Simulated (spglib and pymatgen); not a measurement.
BaSi2: hexagonal, a = 4.1229 Å, b = 4.1229 Å, c = 5.1389 Å, α = 90.00°, β = 90.00°, γ = 120.00°.

**Question.** Give the spacings of the planes (1 2 -2) and (3 -1 3) and the angle between them.

**Answer.** d(1 2 -2) = 1.195 Å, d(3 -1 3) = 1.060 Å, angle between normals 86.6°; both lie in the zone [4 -9 -7].

**Question.** Compute d for (-2 3 1) and (3 -1 2) and their interplanar angle.

**Answer.** d(-2 3 1) = 1.305 Å, d(3 -1 2) = 1.195 Å, angle between normals 108.1°; both lie in the zone [1 1 -1].

**Question.** Give the spacings of the planes (-1 -1 2) and (031) and the angle between them.

**Answer.** d(-1 -1 2) = 1.608 Å, d(031) = 1.159 Å, angle between normals 121.1°; both lie in the zone [-7 1 -3].

The structure is the DFT-relaxed one (GGA, GGA+U or r2SCAN) of Materials Project entry mp-7701. By spglib and pymatgen, symprec 0.01 Å.
